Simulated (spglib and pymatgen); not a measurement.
Space group R-3m, hexagonal axes (No. 166); a = 4.0722 Å, b = 4.0722 Å, c = 36.0147 Å, α = 90.00°, β = 90.00°, γ = 120.00°

```
atom  site  symmetry       x       y       z
----  ----  --------  ------  ------  ------
Ga      6c        3m  0.0000  0.0000  0.2546
Ge      6c        3m  0.0000  0.0000  0.3222
Te      6c        3m  0.0000  0.0000  0.1136
```

Question: How many optical modes are there at Γ, of which symmetry, and which show in IR and Raman spectra?

Answer: Point group -3m, 6 atoms in the primitive cell, 18 modes. Γ = 3A1g + 3Eg + 3A2u + 3Eu. Acoustic: A2u + Eu. IR active: 2A2u + 2Eu. Raman active: 3A1g + 3Eg. Silent: none. (Labels as in phonopy's character tables, standard setting.)

Question: State what symmetry allows for the dielectric, piezoelectric and elastic tensors.

Answer: 
```
Quantity                                                                                               Value
------------------------  ----------------------------------------------------------------------------------
Point group                                                                                              -3m
Centre of inversion                                                                                      yes
Chiral (Sohncke) group                                                                                    no
Spontaneous polarisation                                                                           forbidden
Dielectric tensor                                                      2 independent; non-zero ε11, ε22, ε33
Piezoelectric tensor                                                                                all zero
Elastic tensor            6 independent; non-zero C11, C12, C13, C14, C22, C23, C24, C33, C44, C55, C56, C66
```

(Cartesian frame: a along x, b in the xy plane; Voigt indices.)

The structure is the DFT-relaxed one (GGA, GGA+U or r2SCAN) of Materials Project entry mp-8211. By spglib and pymatgen, symprec 0.01 Å.
